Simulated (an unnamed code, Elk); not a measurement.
# Dielectric function and optical constants of Cu2TeSe (model structure), part 3 of 3

Aim: the dielectric function of Cu2TeSe (model structure), and the optical constants that follow from it. The cell was made here by substitution or stacking, whether or not such a phase is known. It was built so: 1 of the 2 Te atoms of the cell replaced by Se in the Pmmn structure of CuTe. The cell is first relaxed with the unnamed code.

Elk 11.2.3 (patched build); DFT, PBEsol, all-electron APW+lo, Dirac cores, scalar-relativistic bands, independent-particle optical response without local fields.

So far. Step 3 (Ground state): There are states at the Fermi level within the smearing, so the occupations stay smeared and the carriers get a Drude term.

## (4) Independent particles

The spectrum is a sum over vertical transitions between filled and empty bands at the fixed density, so many empty bands are needed.

This step: DFT, PBEsol, all-electron APW+lo, Dirac cores, scalar-relativistic bands, independent-particle optical response without local fields (Elk 11.2.3 (patched build)).

File elk.in:

```
tasks
  121

optcomp
  1 1
  2 2
  3 3

intraband
  .true.

xctype
  22

nempty
  8

lorbcnd
  .true.

rgkmax
  7.0

swidth
  0.0110248

wplot
  400 100 0
  0.0 0.91873

sppath
  './'

avec
  5.9099585365 0.0000000000 0.0000000000
  0.0000000000 7.3621335740 0.0000000000
  0.0000000000 0.0000000000 12.4552653656

atoms
  3
  'Te.in'
  1
  1.0000000000 0.0000000000 0.2115491836   0.000 0.000 0.000
  'Se.in'
  1
  0.5000000000 0.5000000000 0.7625835284   0.000 0.000 0.000
  'Cu.in'
  2
  0.5000000000 1.0000000000 0.5552230449   0.000 0.000 0.000
  0.0000000000 0.5000000000 0.4706442431   0.000 0.000 0.000

ngridk
  6 5 3
```

On the command line:

```bash
$ OMP_NUM_THREADS=2 elk
```

The program printed:

```text
┌─────────────────────────────────┐
│ Elk code version 11.2.3 started │
└─────────────────────────────────┘

Info(readinput): the functional depends on the density's gradient
 muffin-tin radial points multiplied by    2.00000
 (not where nrmtscf is given)

┌────────────────────┐
│ Current task : 121 │
└────────────────────┘
Info(checkmt): changed muffin-tin radius of species 2 (Se) from   2.4000 to   2.2234
Info(checkmt): changed muffin-tin radius of species 3 (Cu) from   2.4000 to   2.2234

Info(findsymcrys): atomic basis shift (lattice) :
   0.000000000       0.000000000      0.7884508164
See GEOMETRY.OUT for new atomic positions

Info(dielectric):
 dielectric tensor written to EPSILON_ij.OUT
 optical conductivity written to SIGMA_ij.OUT
 plasma frequency written to PLASMA_ij.OUT
 for components
  i = 1, j = 1
  i = 2, j = 2
  i = 3, j = 3

┌──────────────────┐
│ Elk code stopped │
└──────────────────┘
```

Hardware: 2 threads of Arm Neoverse V2, shared host.

This step gave:

```
Drude plasma energy, first axis : 8.728 eV
```

Sum at mesh points, not converged in k. The Im ε by photon energy; read off at these points:

```
photon energy (eV)  E ∥ x  E ∥ y  E ∥ z
              0.50    148   26.2   12.6
              1.00   45.1   9.71   11.4
              1.50   19.2   5.17   4.72
              2.00   9.55   3.07   3.35
              2.50   7.14   2.99   5.23
              3.00   7.16   3.64   8.80
              3.50   9.73   4.99   12.7
              4.00   11.2   7.89   15.3
              4.06   11.3   8.17   15.1
              4.50   9.21   10.4   10.9
              4.75   8.10   12.0   9.55
              5.00   7.62   10.6   8.22
              5.50   5.62   7.64   6.77
              6.00   4.81   6.70   6.61
              6.50   4.34   6.29   7.66
              7.00   3.97   5.85   7.23
              7.50   3.76   6.11   6.73
              8.00   2.99   5.04   5.59
              8.50   2.37   4.19   4.62
              9.00   2.16   3.57   3.53
              9.50   1.82   3.05   2.60
             10.00   1.77   2.71   2.32
             10.50   1.99   2.32   1.98
             11.00   2.37   2.19   1.62
             11.50   2.27   2.07   1.44
             12.00   1.89   1.75   1.37
             12.50   1.62   1.37   1.21
             13.00   1.35   1.24   1.23
             13.50   1.28   1.16   1.17
             14.00   1.18   1.03   1.05
             14.50   1.01  0.886  0.909
             15.00  0.995  0.824  0.810
             15.50  0.881  0.712  0.772
             16.00  0.689  0.731  0.712
             16.50  0.560  0.757  0.649
             17.00  0.517  0.630  0.529
             17.50  0.481  0.558  0.470
             18.00  0.504  0.488  0.470
             18.50  0.503  0.479  0.485
             19.00  0.496  0.467  0.464
             19.50  0.446  0.468  0.440
             20.00  0.430  0.433  0.418
             20.50  0.398  0.369  0.388
             21.00  0.373  0.322  0.332
             21.50  0.327  0.313  0.304
             22.00  0.320  0.314  0.283
             22.50  0.349  0.279  0.257
             23.00  0.315  0.272  0.249
             23.50  0.277  0.260  0.269
             24.00  0.263  0.237  0.246
```

Values under 1 per cm are given as 1; sum at mesh points, not converged in k. Table of absorption coefficient by photon energy:

```
photon energy (eV)  E ∥ x (1/cm)  E ∥ y (1/cm)  E ∥ z (1/cm)
             0.500         7.5e5         2.7e5         90024
             1.000         8.3e5         2.6e5         1.8e5
             1.500         8.9e5         2.1e5         1.4e5
             2.000         8.4e5         1.5e5         1.1e5
             2.500         7.4e5         1.5e5         1.9e5
             3.000         6.5e5         2.0e5         3.6e5
             3.500         7.9e5         2.9e5         6.3e5
             4.000         1.0e6         5.1e5         9.7e5
             4.500         1.2e6         7.7e5         1.1e6
             5.000         1.3e6         1.1e6         1.1e6
             5.500         1.3e6         1.1e6         1.0e6
             6.000         1.3e6         1.1e6         9.9e5
             6.500         1.3e6         1.2e6         1.2e6
             7.000         1.3e6         1.2e6         1.4e6
             7.500         1.4e6         1.4e6         1.5e6
             8.000         1.4e6         1.5e6         1.7e6
             8.500         1.3e6         1.5e6         1.7e6
             9.000         1.3e6         1.5e6         1.7e6
             9.500         1.2e6         1.4e6         1.6e6
            10.000         1.1e6         1.5e6         1.6e6
            10.500         1.1e6         1.4e6         1.5e6
            11.000         1.3e6         1.4e6         1.5e6
            11.500         1.5e6         1.5e6         1.4e6
            12.000         1.5e6         1.5e6         1.4e6
            12.500         1.5e6         1.4e6         1.3e6
            13.000         1.5e6         1.4e6         1.3e6
            13.500         1.4e6         1.4e6         1.3e6
            14.000         1.4e6         1.3e6         1.3e6
            14.500         1.4e6         1.2e6         1.3e6
            15.000         1.4e6         1.2e6         1.2e6
            15.500         1.4e6         1.1e6         1.2e6
            16.000         1.3e6         1.1e6         1.2e6
            16.500         1.2e6         1.1e6         1.1e6
            17.000         1.1e6         1.1e6         1.0e6
            17.500         9.7e5         9.9e5         9.2e5
            18.000         9.4e5         9.0e5         8.6e5
            18.500         9.4e5         8.5e5         8.5e5
            19.000         9.4e5         8.2e5         8.4e5
            19.500         8.8e5         8.3e5         8.1e5
            20.000         8.5e5         8.1e5         7.9e5
            20.500         8.1e5         7.2e5         7.6e5
            21.000         7.7e5         6.3e5         6.7e5
            21.500         6.8e5         5.8e5         6.0e5
            22.000         6.3e5         5.9e5         5.6e5
            22.500         6.9e5         5.3e5         4.9e5
            23.000         6.5e5         5.1e5         4.6e5
            23.500         5.7e5         4.9e5         5.0e5
            24.000         5.4e5         4.5e5         4.7e5
```

Sum at mesh points, not converged in k. Table of loss function −Im 1/ε at q → 0 by energy loss; read off at these points:

```
energy loss (eV)    E ∥ x   E ∥ y   E ∥ z
             1.0  0.00805  0.0957  0.0663
             2.0   0.0277   0.125  0.0345
             3.0    0.132  0.0557  0.0370
             4.0   0.0884  0.0598  0.0604
             5.0    0.104  0.0936   0.121
             6.0    0.153   0.148   0.145
             7.0    0.194   0.171   0.136
             8.0    0.215   0.181   0.148
             9.0    0.316   0.241   0.176
            10.0    0.501   0.295   0.263
            11.0    0.407   0.381   0.350
            12.0    0.418   0.402   0.502
            13.0    0.513   0.615   0.651
            14.0    0.644   0.734   0.730
            15.0    0.804    1.00   0.995
            16.0    0.984    1.33    1.24
            17.0     1.60    1.50    1.70
            18.0     1.98    2.05    2.12
            19.0     2.01    2.01    2.08
            20.0     2.23    2.10    2.15
            20.5     2.34    2.29    2.24
            21.0     2.36    2.18    2.34
            21.4     2.41    1.88    2.14
            22.0     1.99    1.77    1.96
            23.0     1.98    1.40    1.34
            24.0     1.68    1.15    1.23
```

Sum at mesh points, not converged in k. Table of reflectivity at normal incidence by photon energy; read off at these points:

```
photon energy (eV)  E ∥ x (%)  E ∥ y (%)  E ∥ z (%)
              0.50       92.1       75.9       40.4
              1.00       86.5       48.4       38.5
              1.50       84.2       26.4       24.8
              2.00       79.0       17.2       27.4
              2.50       63.9       21.1       33.2
              3.00       42.8       24.3       37.3
              3.50       42.1       28.3       40.6
              4.00       46.4       32.9       45.2
              4.19       49.4       34.2       46.0
              4.50       52.4       36.9       43.6
              4.94       51.1       41.5       40.5
              5.00       51.4       41.3       39.9
              5.25       52.9       38.7       36.6
              5.50       51.4       36.4       34.5
              6.00       47.7       33.7       31.5
              6.50       44.6       34.0       35.5
              7.00       43.5       33.1       40.1
              7.50       44.8       37.0       40.8
              8.00       46.4       39.4       45.6
              8.50       45.0       38.4       45.3
              9.00       41.0       37.7       49.3
              9.19       40.3       37.8       50.0
              9.50       38.2       35.7       47.2
             10.00       29.1       37.6       45.4
             10.50       23.9       35.4       44.7
             11.00       26.7       33.7       44.4
             11.50       33.5       33.9       40.3
             12.00       34.7       38.2       37.4
             12.50       36.2       38.0       35.8
             13.00       37.2       33.5       31.7
             13.50       33.3       33.0       31.4
             14.00       33.3       33.3       32.8
             14.50       34.6       31.0       33.1
             15.00       31.2       30.0       30.9
             15.50       36.5       26.8       29.1
             15.69       38.0       24.6       29.2
             16.00       36.7       22.1       27.4
             16.50       36.3       22.8       28.3
             17.00       31.7       24.8       28.3
             17.50       25.9       22.1       23.7
             18.00       21.3       20.3       19.2
             18.50       19.9       16.6       16.7
             19.00       18.9       15.0       16.3
             19.50       18.4       14.2       15.0
             20.00       16.6       14.5       14.4
             20.50       16.2       13.9       14.2
             21.00       14.9       11.9       13.3
             21.50       13.5       9.38       11.1
             22.00       10.6       9.09       10.1
             22.50       10.3       7.95       8.17
             23.00       10.4       6.89       6.71
             23.50       9.29       6.46       6.25
             24.00       8.54       5.70       6.09
```

At chosen wavelengths:

```
wavelength (nm)   n x    k x  R (%) x   1/α x   n y    k y  R (%) y  1/α y
           1550  3.36  9.747     88.2   13 nm  1.99  3.183     58.3  39 nm
           1064  2.40  7.254     85.0   12 nm  1.81  2.111     41.4  40 nm
            633  1.17  4.285     79.6   12 nm  2.06  0.770     17.2  65 nm
            532  1.18  3.291     69.7   13 nm  2.41  0.585     19.4  72 nm
            450  1.40  2.466     52.7   15 nm  2.67  0.633     23.0  57 nm
            365  2.15  2.173     41.3   13 nm  2.97  0.772     27.4  38 nm
            308  2.23  2.519     46.8  9.7 nm  3.15  1.273     33.1  19 nm
```

In reflection the computed colour is grey: x = 0.320, y = 0.339, luminous reflectivity 40 %.

## (5) What came out

| Property | Result |
| --- | --- |
| Drude plasma energy, first axis | 8.73 eV |

At this level (PBEsol, independent particles) Cu2TeSe is a metal with a Drude plasma energy of 8.7 eV along x, 3.5 eV along y and 1.9 eV along z. The mesh is too coarse to trust the carriers' weight, the reflectivity or the colour to better than tens of per cent. The cell shrank by 2.0 % in volume. Along x the bare Drude plasma energy is 8.7 eV; Re ε first rises through zero at 18.48 eV, higher, since interband strength adds to the carriers'. In reflection the computed colour is grey: x = 0.320, y = 0.339, luminous reflectivity 40 %. The carriers' damping of 0.3 eV is typed, not computed; at 0.8 eV the carriers give 60 % of Im ε along the first axis; the rest comes from the sum over bands, which at low energy also holds close bands and the noise of the mesh. The run has no spin polarisation; magnetic order or correlation, untested here, could change the spectrum. Spin-orbit coupling is left out although heavy atoms are present. The curves end at 24 eV, about where the summed bands run out. The sum runs over mesh points 0.33 Å⁻¹ apart with no interpolation, so peaks are partly noise of the mesh, and the Drude plasma energy, a sum over the Fermi surface, isn't converged. Besides steps told in other documents, this task had 1 run with a known fault of program or setting; those not told in a step above aren't shown.

[Machine, clock and banner lines and Python warnings are left out of the logs.]

[Logs are printed without paths, hosts, clocks, repeated set-up lines and the standing remarks that a program may print on its own settings, such as how far it seeks lower states.]

[Hosts, paths, dates, database ids (printed as entryN), source tags and the programs' standing remarks are cut or masked in the printed files.]
